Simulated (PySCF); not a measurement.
Cartesian coordinates (Å):
SMILES: [NH2][Al][NH2]
```xyz
7

N     -1.4984    -0.1339    -0.3366
Al     0.1307    -0.8313    -0.4955
N      1.5086     0.0688     0.1804
H     -1.7219     0.7434     0.1112
H     -2.3400    -0.5645    -0.6851
H      2.4666    -0.2408     0.1420
H      1.4544     0.9584     0.6556
```
Charge 0, spin multiplicity 2.

### Question
Give the total energy, highest occupied spin orbital and dipole moment at the level r2SCAN-D4/def2-TZVP (PySCF).

### Answer

The total energy is -354.3410 Ha and the highest occupied spin orbital is -4.74 eV. The dipole moment is 0.87 D.
